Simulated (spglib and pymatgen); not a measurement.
```cif
data_Ag4Sc2
_chemical_formula_sum 'Sc2 Ag4'
_space_group_name_H-M_alt 'I4/mmm'
_space_group_IT_number 139
_space_group_name_Hall '-I 4 2'
_cell_length_a 3.53826
_cell_length_b 3.53826
_cell_length_c 8.92642
_cell_angle_alpha 90.000
_cell_angle_beta 90.000
_cell_angle_gamma 90.000
loop_
_atom_site_label
_atom_site_type_symbol
_atom_site_symmetry_multiplicity
_atom_site_Wyckoff_symbol
_atom_site_fract_x
_atom_site_fract_y
_atom_site_fract_z
_atom_site_occupancy
Sc1 Sc 2 a 0.00000 0.00000 0.00000 1
Ag1 Ag 4 e 0.00000 0.00000 0.33336 1
```

### Question
Describe the stacking of atomic layers parallel to (001) and the surface mesh of an ideal cut.

### Answer
Surface mesh 3.538 Å × 3.538 Å, angle 90.0°, area 12.52 Å². The stacking repeats (up to a lateral shift) every 4.463 Å. Layers (atoms within 0.1 Å grouped), per mesh:

```csv
layer,height (Å),atoms,gap to next (Å)
1,0.00,Ag,1.49
2,1.49,Sc,1.49
3,2.97,Ag,1.49
```

Coordinates from mp-1018128 of the Materials Project (computed, not measured). (spglib and pymatgen; tolerance 0.01 Å.)
